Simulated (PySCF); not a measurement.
Gas-phase reaction: 3 SnHCl + 6 H → SnHCl3 + 2 SnH4

Computed with PySCF and rigid-rotor harmonic-oscillator thermochemistry at 1 bar. † marks an energy on the PBE0/def2-TZVP geometry and frequencies; other levels use their own. Open shells (unrestricted): H (multiplicity 2); the rest are closed-shell singlets. B3LYP is the form with VWN-RPA correlation. Sn: scalar-relativistic def2 core potential, no spin-orbit coupling. SnHCl, SnHCl3: computed as isolated molecules; such fragments, hydroxides, amides, oligomers or adducts are transient or little studied in the gas. The harmonic model lacks anharmonicity and excited electronic states, which grow with temperature; levels with a mode under 35 cm⁻¹ are left out. Soft modes under 120 cm⁻¹ make the harmonic entropy rough for SnHCl3.

ΔH° and ΔS° at 298 K: B3LYP/def2-TZVP† -1344 kJ, -707 J/K; BLYP/def2-TZVP† -1279 kJ, -707 J/K; PBE/def2-SVP -1307 kJ, -705 J/K.

Question: With the heat capacities included, give log10 K (1 bar) at 600, 800, 1000, 1800, 2000 K from B3LYP/def2-TZVP†, BLYP/def2-TZVP†, PBE/def2-SVP.

Answer: 
```
T (K)  B3LYP/def2-TZVP†  BLYP/def2-TZVP†  PBE/def2-SVP
-----  ----------------  ---------------  ------------
600                79.4             73.8          76.4
800                49.8             45.6          47.6
1000               32.0             28.6          30.2
1800                0.3             -1.6          -0.6
2000               -3.7             -5.4          -4.4
```
